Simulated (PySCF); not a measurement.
Gas-phase reaction: SiCl₃F + 2 Si = 3 SiCl + F

Computed with PySCF and rigid-rotor harmonic-oscillator thermochemistry at 1 bar. † marks an energy on the PBE0/def2-TZVP geometry and frequencies; other levels use their own. MP2 freezes the core. Open shells (unrestricted): Si (multiplicity 3), SiCl (multiplicity 2), F (multiplicity 2); the rest are closed-shell singlets. Spin-orbit splitting is ignored; it lowers the true energy and changes the entropy of Si, SiCl, F. B3LYP is the form with VWN-RPA correlation. MP2 isn't extrapolated to the basis-set limit.

MP2/def2-SVP† gives ΔH°(298 K) = 548 kJ.

Problem. What do ωB97X-V/def2-TZVP†, PBE0/def2-TZVP, B3LYP/def2-TZVP† give?

Solution. ωB97X-V/def2-TZVP†: 502 kJ; PBE0/def2-TZVP: 481 kJ; B3LYP/def2-TZVP†: 454 kJ. For scale, ΔH°(298 K) is 548 kJ at this level, 495 kJ at ωB97M-V/def2-TZVP†, and runs from 291 to 571 kJ over the 20 levels computed.
